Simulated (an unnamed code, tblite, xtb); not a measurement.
Breaking a bond: AlB, lowest triplet found (which spin is the ground state isn't settled by this scan).

Computed with: GFN2-xTB, 300 K electronic temperature (tblite); FCI = full CI/aug-cc-pVDZ, frozen core run with the unnamed code; CASSCF(6,8)/aug-cc-pVDZ (unnamed code); MRCISD+Q = FIC MRCISD+Q on CASSCF(6,8)/aug-cc-pVDZ, frozen core (unnamed code); NEVPT2 = unnamed code with SC NEVPT2 on CASSCF(6,8)/aug-cc-pVDZ, frozen core; NEVPT4(SD) = FIC NEVPT4(SD) on CASSCF(6,8)/aug-cc-pVDZ, frozen core run with the unnamed code; UKS-BLYP = unrestricted BLYP/aug-cc-pVDZ (unnamed code); GFN1-xTB (xtb).

Minimum and curvature come from a quartic fit to the scan points round the minimum, the wavenumber from the most abundant isotopes. The energy at the longest distance isn't given for restricted levels, nor where a curve turns over.

```
method       R at the minimum / Å  force constant / mdyn Å⁻¹  E(2.20 Å) − E(min) / kJ/mol  harmonic wavenumber / cm⁻¹
-----------  --------------------  -------------------------  ---------------------------  --------------------------
GFN2-xTB                    1.946                       2.03                         25.8                         664
FCI                         2.082                       1.53                          5.4                         576
CASSCF(6,8)                 2.078                       1.56                          5.9                         582
MRCISD+Q                    2.083                       1.52                          5.2                         574
NEVPT2                      2.081                       1.54                          5.5                         577
NEVPT4(SD)                  2.083                       1.52                          5.3                         574
UKS-BLYP                    2.073                       1.41                          3.5                         554
GFN1-xTB                    1.967                       2.29                         25.8                         705
```

The scan ran from 1.48 to 6.98 Å; beyond the distances shown full CI changes its symmetry label.
